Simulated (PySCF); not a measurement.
Gas-phase reaction: 4 CH3CN ⇌ 4 HCN + C4H8 (isobutene)

Method: PySCF energies plus ideal-gas RRHO corrections (1 bar). Table values come from the NASA 1993 polynomials. † marks an energy on the PBE0/def2-TZVP geometry and frequencies; other levels use their own. MP2 and CCSD(T) freeze the core. 6-31G* has spherical d functions here. All species are closed-shell singlets. B3LYP is the form with VWN-RPA correlation. For this reaction the table lies outside the span of B3LYP, M06-2X, MP2, PBE0, r2SCAN, ωB97M-V, ωB97X-V in their largest bases here; which side is off was not settled. MP2 isn't extrapolated to the basis-set limit. CCSD(T) isn't extrapolated to the basis-set limit. The table's entry may be an old estimate for CH3CN (not checked at source).

```json
[
 {"level": "table", "ΔH°(298 K), kJ": "265.2"},
 {"level": "B3LYP/6-31G*", "ΔH°(298 K), kJ": "?"},
 {"level": "BLYP/def2-TZVP†", "ΔH°(298 K), kJ": "212.9"},
 {"level": "CCSD(T)/def2-SVP†", "ΔH°(298 K), kJ": "205.4"},
 {"level": "HF/6-31G*", "ΔH°(298 K), kJ": "?"},
 {"level": "HF/def2-TZVP†", "ΔH°(298 K), kJ": "223.5"},
 {"level": "M06-2X/def2-TZVP†", "ΔH°(298 K), kJ": "?"},
 {"level": "MP2/def2-SVP†", "ΔH°(298 K), kJ": "?"},
 {"level": "MP2/def2-TZVPP†", "ΔH°(298 K), kJ": "216.3"},
 {"level": "PBE0/def2-SVP†", "ΔH°(298 K), kJ": "270.4"},
 {"level": "PBE0/def2-TZVP", "ΔH°(298 K), kJ": "256.8"},
 {"level": "ωB97M-V/def2-TZVP†", "ΔH°(298 K), kJ": "223.1"}
]
```

Problem. Fill in the missing entries.

Solution. 
- B3LYP/6-31G*, ΔH°(298 K), kJ: 252.4
- HF/6-31G*, ΔH°(298 K), kJ: 244.6
- M06-2X/def2-TZVP†, ΔH°(298 K), kJ: 229.9
- MP2/def2-SVP†, ΔH°(298 K), kJ: 217.6
